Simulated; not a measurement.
# GaGeHPb (built on the sites of a database entry of CaGaGeH): from the cell to its phonons, part 3 of 3

Wanted: phonon frequencies of GaGeHPb (built on the sites of a database entry of CaGaGeH) and what follows from them.

DFT PBEsol, scalar-relativistic, plane waves, PAW.

So far, highest frequency on the path or at a solved wavevector (cm⁻¹): step 6 (the dispersion) 1186.

The structure was built from a prototype and need not be the compound's stable phase.

## (7) Isotope substitution, element Ga, natural mass 69.723 amu (continued)

The same force constants with the mass of Ga changed from 69.723 to 70.925 u (phonopy, no LO-TO term). Both lists are sorted by frequency; levels can cross, so a row need not hold one and the same mode. Modes under 3 cm⁻¹ are left out. Isotope shifts, by row, the first 40 of 45 rows:

| q | rank | natural mass (cm⁻¹) | changed mass (cm⁻¹) |
| --- | --- | --- | --- |
| 0 0 0 | 1 | -29.59 | -29.53 |
| 0 0 0 | 2 | -29.59 | -29.53 |
| 0 0 0 | 6 | 79.4 | 79.28 |
| 0 0 0 | 7 | 134.6 | 133.9 |
| 0 0 0 | 8 | 208.2 | 207.2 |
| 0 0 0 | 9 | 208.2 | 207.2 |
| 0 0 0 | 10 | 469.4 | 469.4 |
| 0 0 0 | 11 | 469.4 | 469.4 |
| 0 0 0 | 12 | 1152 | 1152 |
| 0 0 -0.5 | 1 | 26.19 | 26.18 |
| 0 0 -0.5 | 2 | 26.19 | 26.18 |
| 0 0 -0.5 | 3 | 66.87 | 66.86 |
| 0 0 -0.5 | 4 | 70.24 | 69.93 |
| 0 0 -0.5 | 5 | 70.24 | 69.93 |
| 0 0 -0.5 | 6 | 94.77 | 94.43 |
| 0 0 -0.5 | 7 | 140 | 139.3 |
| 0 0 -0.5 | 8 | 214.7 | 213.8 |
| 0 0 -0.5 | 9 | 214.7 | 213.8 |
| 0 0 -0.5 | 10 | 527.6 | 527.6 |
| 0 0 -0.5 | 11 | 527.6 | 527.6 |
| 0 0 -0.5 | 12 | 1186 | 1186 |
| 0 0.3333 0 | 1 | 10.2 | 10.19 |
| 0 0.3333 0 | 2 | 41.38 | 41.37 |
| 0 0.3333 0 | 3 | 50.27 | 50.21 |
| 0 0.3333 0 | 4 | 61.61 | 61.37 |
| 0 0.3333 0 | 5 | 87.77 | 87.46 |
| 0 0.3333 0 | 6 | 97.42 | 97.19 |
| 0 0.3333 0 | 7 | 153.7 | 152.9 |
| 0 0.3333 0 | 8 | 210 | 209.2 |
| 0 0.3333 0 | 9 | 213.6 | 212.7 |
| 0 0.3333 0 | 10 | 495.6 | 495.6 |
| 0 0.3333 0 | 11 | 612.9 | 612.9 |
| 0 0.3333 0 | 12 | 1136 | 1136 |
| 0 0.3333 -0.5 | 1 | 20.74 | 20.73 |
| 0 0.3333 -0.5 | 2 | 24.18 | 24.15 |
| 0 0.3333 -0.5 | 3 | 37.26 | 37.23 |
| 0 0.3333 -0.5 | 4 | 71.56 | 71.28 |
| 0 0.3333 -0.5 | 5 | 79.23 | 79 |
| 0 0.3333 -0.5 | 6 | 99.9 | 99.65 |
| 0 0.3333 -0.5 | 7 | 153.7 | 152.9 |

A mode of this element alone would shift by -0.85 %. The highest zone-centre frequency without the field goes from 1151.8 to 1151.7 cm⁻¹ (-0.0 %).

## (8) Another isotope, element Ge, natural mass 72.63 amu

The same for Ge, from 72.63 to 75.92 u.

A mode of this element alone would shift by -2.19 %. The highest zone-centre frequency without the field goes from 1151.8 to 1151.8 cm⁻¹ (-0.0 %).

## (9) Another isotope, element H, natural mass 1.008 amu

The same for H, from 1.01 to 2.01 u.

The same force constants with the mass of H changed from 1.008 to 2.014 u (phonopy, no LO-TO term). Both lists are sorted by frequency; levels can cross, so a row need not hold one and the same mode. Modes under 3 cm⁻¹ are left out. Isotope shifts, by row, the first 40 of 45 rows:

| q | rank | natural mass (cm⁻¹) | changed mass (cm⁻¹) |
| --- | --- | --- | --- |
| 0 0 0 | 1 | -29.59 | -29.42 |
| 0 0 0 | 2 | -29.59 | -29.42 |
| 0 0 0 | 6 | 79.4 | 79.24 |
| 0 0 0 | 7 | 134.6 | 134.3 |
| 0 0 0 | 8 | 208.2 | 206.8 |
| 0 0 0 | 9 | 208.2 | 206.8 |
| 0 0 0 | 10 | 469.4 | 336.6 |
| 0 0 0 | 11 | 469.4 | 336.6 |
| 0 0 0 | 12 | 1152 | 819.7 |
| 0 0 -0.5 | 1 | 26.19 | 26.18 |
| 0 0 -0.5 | 2 | 26.19 | 26.18 |
| 0 0 -0.5 | 3 | 66.87 | 66.87 |
| 0 0 -0.5 | 4 | 70.24 | 70.23 |
| 0 0 -0.5 | 5 | 70.24 | 70.23 |
| 0 0 -0.5 | 6 | 94.77 | 94.54 |
| 0 0 -0.5 | 7 | 140 | 139.6 |
| 0 0 -0.5 | 8 | 214.7 | 214.7 |
| 0 0 -0.5 | 9 | 214.7 | 214.7 |
| 0 0 -0.5 | 10 | 527.6 | 373.3 |
| 0 0 -0.5 | 11 | 527.6 | 373.3 |
| 0 0 -0.5 | 12 | 1186 | 843.7 |
| 0 0.3333 0 | 1 | 10.2 | 10.19 |
| 0 0.3333 0 | 2 | 41.38 | 41.37 |
| 0 0.3333 0 | 3 | 50.27 | 50.25 |
| 0 0.3333 0 | 4 | 61.61 | 61.56 |
| 0 0.3333 0 | 5 | 87.77 | 87.54 |
| 0 0.3333 0 | 6 | 97.42 | 97.29 |
| 0 0.3333 0 | 7 | 153.7 | 153.5 |
| 0 0.3333 0 | 8 | 210 | 209.8 |
| 0 0.3333 0 | 9 | 213.6 | 213.4 |
| 0 0.3333 0 | 10 | 495.6 | 351.5 |
| 0 0.3333 0 | 11 | 612.9 | 434.4 |
| 0 0.3333 0 | 12 | 1136 | 807.7 |
| 0 0.3333 -0.5 | 1 | 20.74 | 20.74 |
| 0 0.3333 -0.5 | 2 | 24.18 | 24.16 |
| 0 0.3333 -0.5 | 3 | 37.26 | 37.25 |
| 0 0.3333 -0.5 | 4 | 71.56 | 71.53 |
| 0 0.3333 -0.5 | 5 | 79.23 | 78.98 |
| 0 0.3333 -0.5 | 6 | 99.9 | 99.69 |
| 0 0.3333 -0.5 | 7 | 153.7 | 153.5 |

A mode of this element alone would shift by -29.26 %. The highest zone-centre frequency without the field goes from 1151.8 to 819.7 cm⁻¹ (-28.8 %).

## (10) Isotope substitution, element Pb, natural mass 207.2 amu

The same for Pb, from 207.20 to 203.97 u.

The same force constants with the mass of Pb changed from 207.200 to 203.973 u (phonopy, no LO-TO term). Both lists are sorted by frequency; levels can cross, so a row need not hold one and the same mode. Modes under 3 cm⁻¹ are left out. Isotope shifts, by row, the first 40 of 45 rows:

| q | rank | natural mass (cm⁻¹) | changed mass (cm⁻¹) |
| --- | --- | --- | --- |
| 0 0 0 | 1 | -29.59 | -29.68 |
| 0 0 0 | 2 | -29.59 | -29.68 |
| 0 0 0 | 6 | 79.4 | 79.65 |
| 0 0 0 | 7 | 134.6 | 134.6 |
| 0 0 0 | 8 | 208.2 | 208.2 |
| 0 0 0 | 9 | 208.2 | 208.2 |
| 0 0 0 | 10 | 469.4 | 469.4 |
| 0 0 0 | 11 | 469.4 | 469.4 |
| 0 0 0 | 12 | 1152 | 1152 |
| 0 0 -0.5 | 1 | 26.19 | 26.39 |
| 0 0 -0.5 | 2 | 26.19 | 26.39 |
| 0 0 -0.5 | 3 | 66.87 | 67.33 |
| 0 0 -0.5 | 4 | 70.24 | 70.24 |
| 0 0 -0.5 | 5 | 70.24 | 70.24 |
| 0 0 -0.5 | 6 | 94.77 | 94.87 |
| 0 0 -0.5 | 7 | 140 | 140 |
| 0 0 -0.5 | 8 | 214.7 | 214.7 |
| 0 0 -0.5 | 9 | 214.7 | 214.7 |
| 0 0 -0.5 | 10 | 527.6 | 527.6 |
| 0 0 -0.5 | 11 | 527.6 | 527.6 |
| 0 0 -0.5 | 12 | 1186 | 1186 |
| 0 0.3333 0 | 1 | 10.2 | 10.27 |
| 0 0.3333 0 | 2 | 41.38 | 41.65 |
| 0 0.3333 0 | 3 | 50.27 | 50.59 |
| 0 0.3333 0 | 4 | 61.61 | 61.65 |
| 0 0.3333 0 | 5 | 87.77 | 87.87 |
| 0 0.3333 0 | 6 | 97.42 | 97.59 |
| 0 0.3333 0 | 7 | 153.7 | 153.8 |
| 0 0.3333 0 | 8 | 210 | 210 |
| 0 0.3333 0 | 9 | 213.6 | 213.6 |
| 0 0.3333 0 | 10 | 495.6 | 495.6 |
| 0 0.3333 0 | 11 | 612.9 | 612.9 |
| 0 0.3333 0 | 12 | 1136 | 1136 |
| 0 0.3333 -0.5 | 1 | 20.74 | 20.89 |
| 0 0.3333 -0.5 | 2 | 24.18 | 24.34 |
| 0 0.3333 -0.5 | 3 | 37.26 | 37.49 |
| 0 0.3333 -0.5 | 4 | 71.56 | 71.62 |
| 0 0.3333 -0.5 | 5 | 79.23 | 79.33 |
| 0 0.3333 -0.5 | 6 | 99.9 | 100.1 |
| 0 0.3333 -0.5 | 7 | 153.7 | 153.8 |

A mode of this element alone would shift by +0.79 %. The highest zone-centre frequency without the field goes from 1151.8 to 1151.8 cm⁻¹ (+0.0 %).

## (11) Outcome

| Property | Result |
| --- | --- |
| space group after relaxation (within 0.01 Å) | P3m1 |
| volume per atom | 18.3 Å³ |
| electronic character | no gap on this mesh |
| highest optical mode at the zone centre (no LO-TO term) | 1152 cm⁻¹ |
| lowest optical zone-centre mode | -29.6 cm⁻¹ |
| lowest mode on the q mesh (acoustic modes at Γ apart) | -29.6 cm⁻¹ |
| highest frequency on the path or at a solved wavevector | 1186 cm⁻¹ |
| imaginary modes on the 3×3×2 q mesh | yes |

**Reading.** Modes are clearly imaginary (beyond 10i cm⁻¹) at 1 of the 6 irreducible wavevectors, most at Γ (29.6i cm⁻¹), so this structure is not a minimum of the energy. The optical modes at Γ span -30 to 1152 cm⁻¹ (negative means imaginary). The highest mode in this list at Γ, 1151.8 cm⁻¹, is mostly motion of H (99 % of the kinetic energy). With no gap, or one that is small against the smearing, the frequencies hang on the k mesh and the smearing, most of all near Kohn anomalies. Spin-orbit coupling is left out, which can matter for the heavy elements here. A phonon run warned that its eigensolver left some bands unconverged in a pass. The starting cell was built on a prototype and not taken from a measurement, so the phase need not exist. These are harmonic frequencies at zero temperature: anharmonic shifts, linewidths and thermal expansion are left out.

Wall times in the study that this comes from, which may hold more runs than are used here (PBEsol, GaGeHPb, 4 atoms, cutoff 420 eV), all on 8 threads of AMD EPYC 7R13 (Zen 3), shared host:

| run | k-mesh | q-mesh | runs | wall time |
| --- | --- | --- | --- | --- |
| SCF | 6×6×4 | – | 1 | 0.68 s |
| cell relaxation | 6×6×4 | – | 1 | 4.4 s |
| cell relaxation | 12×12×10 | – | 6 | 9.8 s to 2.2 min each |
| DFPT phonons | 12×12×10 | – | 3 | 80 s to 3.5 min each |
| DFPT phonons | 12×12×10 | 3×3×2 | 1 | 11 min |
| SCF | 12×12×10 | – | 12 | 3.2 to 13 s each |

[Hosts, paths, dates, database ids (printed as entryN), source tags and the programs' standing remarks are cut or masked in the printed files.]
